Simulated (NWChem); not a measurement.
```
      SMILES   formula  geometry optimised at
-  ---------  --------  ---------------------
A  ClC(=C)Br  C2H2BrCl          PBE0/def2-SVP
B  O=S(=O)=O       SO3          PBE0/def2-SVP
C  C=C(Br)Br   C2H2Br2          PBE0/def2-SVP
D  [SiH3]CCC   C3H10Si          PBE0/def2-SVP
```

Q: Rank by solvation free energy in water, lowest first, as NWChem gives it at PBE0/def2-SVP with SMD on gas-phase geometries. Flexible species stand in one conformer each, which need not be the lowest.

A: B (-3.5 kcal/mol), C (-0.5 kcal/mol), A (0.2 kcal/mol), D (2.5 kcal/mol)
